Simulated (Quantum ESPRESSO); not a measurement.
Quantum ESPRESSO 7.5, DFT, PBE, plane waves, SSSP 1.1.2 efficiency PBE: a series of growing systems, each on 64 ranks. The k mesh and basis are held over the series and aren't claimed converged, least of all for the small cells.

| Property | Value |
|---|---|
| task | scf |
| k mesh | 2×2×2 |
| ecutwfc | 45 Ry |
| ecutrho | 360 Ry |
| occupations | fixed |
| tprnfor | true |
| tstress | false |
| k-point pools (-nk) | 4 |
| diagonalization | david (default) |
| mixing_mode | plain (default) |
| mixing_beta | 0.7 (default) |
| mixing_ndim | 8 (default) |

It runs on a single node (AMD EPYC (Zen 5), 96 cores on 1 socket, no SMT, 12 L3 cache groups; 94 cores' worth of CPU time may be used).

Each time is the median wall time of two to five repeats, run one at a time on the otherwise empty machine; start-up is included. Unless noted, each process is bound to its own block of adjacent cores. The times hold for this build (conda-forge: Open MPI 5.0, OpenMP, OpenBLAS 0.3.34 (pthreads), FFTW, ScaLAPACK, ELPA). Scratch files lie in a memory file system.

Measured:

```tsv
system	conv_thr	bands	electrons	G-vectors of the density	SCF iterations	wall time	peak memory
wurtzite AlN, atoms displaced (Al4N4), 8 atoms	8e-09 Ry	16	32	65091	13	1.91 s	1.6 GiB
wurtzite AlN, atoms displaced (Al8N8), 16 atoms	1.6e-08 Ry	32	64	130179	14	2.79 s	2.1 GiB
wurtzite AlN, atoms displaced (Al16N16), 32 atoms	3.2e-08 Ry	64	128	260159	12	5.78 s	2.9 GiB
```

Still to run:

| system | conv_thr | bands | electrons | G-vectors of the density |
|---|---|---|---|---|
| wurtzite AlN, atoms displaced (Al24N24), 48 atoms | 4.8e-08 Ry | 96 | 192 | 390159 |
| wurtzite AlN, atoms displaced (Al36N36), 72 atoms | 7.2e-08 Ry | 144 | 288 | 585293 |

Extrapolate to the larger systems: what do they cost?

The two largest measured give a power of ln(5.78/2.79) / ln(32/16) = 1.05 in the count of atoms; the table sets what it predicts beside the runs.

```csv
system,time by that power,SCF iterations,wall time,peak memory
"wurtzite AlN, atoms displaced (Al24N24), 48 atoms",8.8 s,13,13.4 s,4.3 GiB
"wurtzite AlN, atoms displaced (Al36N36), 72 atoms",14 s,14,30.4 s,6.8 GiB
```

From the smallest system to the largest the time grows as the power 1.3 of the count of atoms; from step to step the powers are 0.5, 1.1, 2.1, 2.0. In the smallest, launch, exit and the like take 0.66 s of the 1.9 s. The largest part is start and exit outside the program's clock (35 %) in the smallest system and non-local projectors (h_psi:calbec, add_vuspsi, s_psi) (24 %) in the largest.
